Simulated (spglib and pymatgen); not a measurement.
**Ca$_{3}$Pt$_{2}$: one structure**

Here is the system:

```xyz
15
Lattice="4.3978 2.5391 5.6260 -4.3978 2.5391 5.6260 0.0000 -5.0782 5.6260" Properties=species:S:1:pos:R:3 pbc="T T T"
Ca     4.3978     2.5391     5.6260
Ca     1.1867     1.9296     6.8488
Ca    -1.1867    -1.9296    10.0291
Ca    -2.2644     0.0629     6.8488
Ca     2.2644    -0.0629    10.0291
Ca     1.0777    -1.9925     6.8488
Ca    -1.0777     1.9925    10.0291
Ca     0.0000     0.0000     3.3831
Ca     0.0000     0.0000    13.4949
Pt    -1.8803     2.9536     7.3170
Pt     1.8803    -2.9536     9.5609
Pt    -1.6177    -3.1052     7.3170
Pt     1.6177     3.1052     9.5609
Pt     3.4981     0.1516     7.3170
Pt    -3.4981    -0.1516     9.5609
```

Q: What is the symmetry of this crystal? Give space group, standard cell and sites.

A: Trigonal, point group -3, Pearson symbol hR15; the primitive cell holds 15 atoms. Sites, in one of the equivalent choices of origin:

Space group R-3, hexagonal axes (No. 148); a = b = 8.796 Å, c = 16.878 Å, α = β = 90.00°, γ = 120.00°

```
atom  site  symmetry       x       y       z
----  ----  --------  ------  ------  ------
Ca      3a       -3.  0.0000  0.0000  0.0000
Ca     18f         1  0.0718  0.4134  0.2609
Ca      6c        3.  0.0000  0.0000  0.2004
Pt     18f         1  0.3134  0.0544  0.1002
```

The structure is the DFT-relaxed one (GGA, GGA+U or r2SCAN) of Materials Project entry mp-984698. Analysis: spglib and pymatgen, 0.01 Å.
